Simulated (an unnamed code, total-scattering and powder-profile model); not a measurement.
# Li₂ScBr₄: reading the sample from its peak shapes and positions

Space group R-3m (no. 166), a = 4.0426 Å, c = 43.8907 Å.

```
site  atom    x    y       z
  6c    Br    0    0  0.8707
  6c    Br  2/3  1/3  0.7020
  3a    Sc    0    0       0
  6c    Li    0    0  0.8107
```

The structure is made up (other elements in a known structure type) and was relaxed with DFT (PBE) in that symmetry; it need not be stable.

Simulated profile: kinematic lines, pseudo-Voigt shape with a Gaussian part from the instrument and a Lorentzian part 0.9λ/(D cos θ) + 4ε tan θ from the sample; no absorption or asymmetry.

Set-up: Cu Kα1+Kα2 X-rays, λ = 1.5406 Å (Kα1); 5° to 60° in steps of 0.013°; instrument width H² = U tan²θ + V tan θ + W with U = 0.0146, V = -0.00139, W = 0.00596 deg²; strongest peak 100000 counts, Poisson noise, background 1 % of it at low angle.

Reference scan (large, strain-free, randomly oriented crystallites), peaks as picked:

| 2θ (°) | height | FWHM (°) |
| --- | --- | --- |
| 6.041 | 26.6 | 0.080 |
| 12.098 | 51.9 | 0.085 |
| 18.187 | 4.3 | 0.097 |
| 24.323 | 35.4 | 0.111 |
| 25.512 | 3.5 | 0.115 |
| 26.713 | 93.9 | 0.118 |
| 27.412 | 2.5 | 0.117 |
| 29.197 | 1.0 | 0.120 |
| 30.264 | 100.0 | 0.126 |
| 32.695 | 1.9 | 0.134 |
| 34.045 | 2.1 | 0.139 |
| 36.832 | 3.2 | 0.150 |
| 38.517 | 12.9 | 0.149 |
| 41.801 | 31.5 | 0.101 |
| 41.904 | 16.1 | 0.031 |
| 43.520 | 1.5 | 0.102 |
| 44.803 | 32.2 | 0.098 |
| 44.917 | 16.1 | 0.039 |
| 45.248 | 0.6 | 0.090 |
| 46.579 | 5.1 | 0.098 |
| 48.725 | 1.0 | 0.072 |
| 48.945 | 7.1 | 0.099 |
| 49.077 | 3.5 | 0.050 |
| 49.823 | 3.3 | 0.100 |

Second sample, same set-up:

```
2θ (°)  height  FWHM (°)
 6.041    31.8     0.084
12.098    58.6     0.092
18.186     4.7     0.107
24.325    36.7     0.125
25.514     3.8     0.125
26.715    96.8     0.131
27.412     2.6     0.130
29.196     1.1     0.135
30.267   100.0     0.144
32.704     1.9     0.155
34.048     2.2     0.153
36.837     3.0     0.168
38.521    12.0     0.170
41.804    28.4     0.182
43.523     1.5     0.190
44.806    28.5     0.194
46.582     4.5     0.202
48.947     6.1     0.217
49.826     2.9     0.202
51.627    14.7     0.223
52.776     7.8     0.043
52.920    11.6     0.270
55.023    10.3     0.238
59.343     2.8     0.254
```

Picked widths are read at half the prominence, so those of peaks with close neighbours or at the end of the range are artefacts.

With this source every line has a Kα2 partner of half the height 0.285° tan θ higher; where the pair is resolved both are picked and the widths read narrow. Widths of the Kα1 components of isolated lines, as a doublet fit would give them without noise (reference, second sample): 003 0.077° and 0.080°, 006 0.077° and 0.084°, 009 0.078° and 0.088°, 0 0 12 0.080° and 0.093°, 104 0.080° and 0.096°, 015 0.081° and 0.096°, 018 0.082° and 0.099°, 0 1 11 0.083° and 0.103°, 0 0 18 0.084° and 0.106°, 0 1 14 0.085° and 0.108°, 1 0 16 0.087° and 0.112°, 110 0.089° and 0.116°.

**Question.** What is different about the second sample, and by how much?

The peaks are wider. Take the Kα1 widths H, against H₀ of the reference:

| hkl | 2θ (°) | H (°) | H₀ (°) | β cos θ (10⁻³) | 4 sin θ |
| --- | --- | --- | --- | --- | --- |
| 003 | 6.04 | 0.080 | 0.077 | 0.109 | 0.211 |
| 006 | 12.09 | 0.084 | 0.077 | 0.217 | 0.421 |
| 009 | 18.18 | 0.088 | 0.078 | 0.325 | 0.632 |
| 0 0 12 | 24.32 | 0.093 | 0.080 | 0.433 | 0.842 |
| 104 | 26.71 | 0.096 | 0.080 | 0.475 | 0.924 |
| 015 | 27.40 | 0.096 | 0.081 | 0.483 | 0.948 |
| 018 | 30.26 | 0.099 | 0.082 | 0.532 | 1.044 |
| 0 1 11 | 34.04 | 0.103 | 0.083 | 0.600 | 1.171 |
| 0 0 18 | 36.83 | 0.106 | 0.084 | 0.645 | 1.264 |
| 0 1 14 | 38.52 | 0.108 | 0.085 | 0.675 | 1.319 |
| 1 0 16 | 41.80 | 0.112 | 0.087 | 0.732 | 1.427 |
| 110 | 44.80 | 0.116 | 0.089 | 0.780 | 1.524 |

With β = H − H₀²/H in radians, a Williamson–Hall line β cos θ = 0.9λ/D + 4ε sin θ has intercept 0.001×10⁻³ and slope 0.512×10⁻³, so no size broadening shows and ε ≈ 0.0005.

The simulation used microstrain 0.0005.

Cost of the run (unnamed code, cell relaxation, PBE, Li2ScBr4, 7 atoms, k-mesh 7×7×7, cutoff 420 eV): 31 s of wall time on 4 threads of Intel Xeon 6975P-C (Granite Rapids), shared host.

[Logs are printed without paths, hosts, clocks, repeated set-up lines and the standing remarks that a program may print on its own settings, such as how far it seeks lower states.]

[A formula made up here can match a known compound.]
